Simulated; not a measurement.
Molecule: Au₃, charge 0, multiplicity 2. The spin state was set by rule; other spins were not relaxed. SMILES: [Au]1[Au][Au]1
Structure (B3LYP-D3(BJ)/def2-TZVP minimum search):
```xyz
3

Au     0.1339     0.0047    -1.6826
Au     1.2466     0.0010     0.7114
Au    -1.3805    -0.0058     0.9712
```
Charge 0, spin multiplicity 2.

Parts of the frozen-core correlation energy in def2-SVP (hartree). Frozen orbitals: 12; correlated occupied orbitals by spin: 17 and 16; virtual: 67 and 68. UHF or UKS for open shells. No spin-orbit coupling. Past Kr the def2 sets carry scalar-relativistic core potentials.

| term | value |
|---|---|
| reference (HF) | -404.38317 |
| MP2 opposite-spin | (withheld) |
| MP2 same-spin | (withheld) |
| CCSD correlation | -0.77630 |
| (T) | (withheld) |
| T1 diagnostic | 0.022 |
| largest doubles amplitude | 0.046 |
| <S^2> of the reference | 0.818 |

Question: Complete the blanks.

Answer: 
- MP2 opposite-spin, value: -0.53025
- MP2 same-spin, value: -0.30139
- (T), value: -0.02004
